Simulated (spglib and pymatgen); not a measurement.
Space group I4/mmm (No. 139); a = 3.8586 Å, b = 3.8586 Å, c = 12.8011 Å, α = 90.00°, β = 90.00°, γ = 90.00°

| atom | site | symmetry | x | y | z |
|---|---|---|---|---|---|
| Nd | 4e | 4mm | 0.0000 | 0.0000 | 0.3449 |
| Mg | 2a | 4/mmm | 0.0000 | 0.0000 | 0.0000 |

### Question
Which reflections appear in the electron diffraction pattern down [001]?

### Answer
one of each Friedel pair, out to 0.82 1/Å (kinematic intensities, thin crystal, no double diffraction; above 0.5 % of the strongest):

| hkl | g (1/Å) | d (Å) | I (%) |
|---|---|---|---|
| 110 | 0.367 | 2.728 | 100 |
| 1 -1 0 | 0.367 | 2.728 | 100 |
| 200 | 0.518 | 1.929 | 54 |
| 020 | 0.518 | 1.929 | 54 |
| 220 | 0.733 | 1.364 | 27 |
| 2 -2 0 | 0.733 | 1.364 | 27 |
| 310 | 0.820 | 1.220 | 21 |
| 3 -1 0 | 0.820 | 1.220 | 21 |
| 130 | 0.820 | 1.220 | 21 |
| 1 -3 0 | 0.820 | 1.220 | 21 |

The structure is the DFT-relaxed one (GGA, GGA+U or r2SCAN) of Materials Project entry mp-1186250. Analysis: spglib and pymatgen, 0.01 Å.
